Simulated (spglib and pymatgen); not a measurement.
# CsTaI$_{6}$ structure problem

This cell was written in a non-standard basis with a shifted origin.

```
CsTaI6
1.0
   12.93130    -0.31960     7.23154
   -5.97148    -1.20932     4.89735
   -3.54057    -4.04167   -16.41635
Cs I Ta
2 12 2
Direct
  0.18662   0.46676   0.37370
  0.86022   0.31396   0.54730
  0.27013   0.54900   0.67245
  0.64625   0.80124   0.54857
  0.44911   0.29046   0.78247
  0.31335   0.87591   0.08260
  0.89411   0.58302   0.93491
  0.40059   0.97948   0.37243
  0.05121   0.04025   0.65612
  0.59773   0.49026   0.13853
  0.73349   0.90481   0.83840
  0.77671   0.23172   0.24855
  0.15273   0.19770   0.98609
  0.99563   0.74047   0.26488
  0.02342   0.89036   0.46050
  0.02342   0.39036   0.96050
```

Question: Find the space group, the conventional cell and the occupied Wyckoff positions.

Answer: Monoclinic, point group 2/m, Pearson symbol mS32; the primitive cell holds 16 atoms. Sites, in one of the equivalent choices of origin:

Space group C2/c (No. 15); a = 13.841 Å, b = 7.270 Å, c = 14.067 Å, α = γ = 90.00°, β = 101.67°

| atom | site | symmetry | x | y | z |
|---|---|---|---|---|---|
| Cs | 4e | 2 | 0.0000 | 0.0868 | 0.7500 |
| Ta | 4d | -1 | 0.2500 | 0.2500 | 0.5000 |
| I | 8f | 1 | 0.0762 | 0.3982 | 0.3963 |
| I | 8f | 1 | 0.2868 | 0.0911 | 0.3322 |
| I | 8f | 1 | 0.1500 | 0.0619 | 0.0348 |

Structure: Materials Project mp-606510, relaxed with DFT. (spglib and pymatgen; tolerance 0.01 Å.)
